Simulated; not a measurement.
# What each level gives and costs: CsBaSiHO4 (P1, 16 atoms in the cell)

Cell: a = 6.1207 Å, b = 8.3426 Å, c = 6.1241 Å, α = 90.00°, β = 118.25°, γ = 90.00°.

Program: an electronic-structure code, default PAW files made with PBE; each row names its functional.

Base settings: basis.ecutwfc = 30.9 Ry; kpoints.mp_grid.grid = 2 2 2; hamiltonian.xc = hse06; hamiltonian.pseudopotentials = {kind: paw} (the program's default PAW files); scf.occupations.method = fixed.

Differences are taken from HSE06, a reference of convenience: it is no measurement, and no ranking of the functionals follows.

Core times come from one kind of shared machine and are given to one figure; runs under 30 s give none.

The starting cell comes from a database of computed structures (which also holds hypothetical and non-ambient phases and stackings), without a prior relaxation at this level. Its atoms were displaced at random from the sites of space group no. 4. In the base run, forces exceed 1 eV/Å.

```tsv
level	gap on the mesh less reference (eV)	largest difference in the force on any atom (eV/Å)	core time / reference (rough)
PBEsol	-1.620	0.817	–
PBE0	0.747	0.014	1
HSE06	0.000	0.000	1
```

PBEsol ran in under 30 s, against roughly 400 s for HSE06.

Keys are those of the program.
